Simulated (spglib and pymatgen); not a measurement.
VSO$_{5}$ in Pnma

```cif
data_O20S4V4
_chemical_formula_sum 'V4 S4 O20'
_space_group_name_H-M_alt 'Pnma'
_space_group_IT_number 62
_space_group_name_Hall '-P 2ac 2n'
_cell_length_a 7.21683
_cell_length_b 6.29327
_cell_length_c 7.18688
_cell_angle_alpha 90.000
_cell_angle_beta 90.000
_cell_angle_gamma 90.000
loop_
_atom_site_label
_atom_site_type_symbol
_atom_site_symmetry_multiplicity
_atom_site_Wyckoff_symbol
_atom_site_fract_x
_atom_site_fract_y
_atom_site_fract_z
_atom_site_occupancy
V1 V 4 c 0.15957 0.25000 0.76609 1
S1 S 4 c 0.37497 0.25000 0.37060 1
O1 O 4 c 0.21099 0.25000 0.49161 1
O2 O 4 c 0.04749 0.25000 0.01925 1
O3 O 8 d 0.37288 0.06437 0.24749 1
O4 O 4 c 0.12036 0.75000 0.32103 1
```

Question: Decompose the zone-centre vibrations into irreducible representations and say which are IR or Raman active.

Answer: Point group mmm, 28 atoms in the primitive cell, 84 modes. Γ = 13Ag + 8B1g + 13B2g + 8B3g + 8Au + 13B1u + 8B2u + 13B3u. Acoustic: B1u + B2u + B3u. IR active: 12B1u + 7B2u + 12B3u. Raman active: 13Ag + 8B1g + 13B2g + 8B3g. Silent: 8Au. (Labels as in phonopy's character tables, standard setting.)

The structure is the DFT-relaxed one (GGA, GGA+U or r2SCAN) of Materials Project entry mp-22092. Analysis: spglib and pymatgen, 0.01 Å.
